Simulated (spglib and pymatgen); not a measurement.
Space group Pnma (No. 62); a = 6.5122 Å, b = 3.6317 Å, c = 4.9935 Å, α = 90.00°, β = 90.00°, γ = 90.00°

| atom | site | symmetry | x | y | z |
|---|---|---|---|---|---|
| Ti | 4c | .m. | 0.1757 | 0.2500 | 0.1282 |
| Si | 4c | .m. | 0.0439 | 0.2500 | 0.6446 |

In the conventional cell, repeated periodically, the Ti atom at (0.1757, 0.2500, 0.1282) of the first cell is removed; no atom relaxes.

Problem. Which space group has the crystal after this change?

Solution. Monoclinic, point group m (order 2, from 8), Pearson symbol mP7. Sites in one of the equivalent settings:

Space group Pm (No. 6); a = 4.993 Å, b = 3.632 Å, c = 6.512 Å, α = 90.00°, β = 90.00°, γ = 90.00°

```csv
atom,site,symmetry,x,y,z
Ti,1b,m,0.3718,0.5000,0.6757
Ti,1a,m,0.6282,0.0000,0.3243
Ti,1a,m,0.8718,0.0000,0.8243
Si,1b,m,0.8554,0.5000,0.5439
Si,1a,m,0.1446,0.0000,0.4561
Si,1a,m,0.3554,0.0000,0.9561
Si,1b,m,0.6446,0.5000,0.0439
```

Structure: Materials Project mp-7092, relaxed with DFT. By spglib and pymatgen, symprec 0.01 Å.
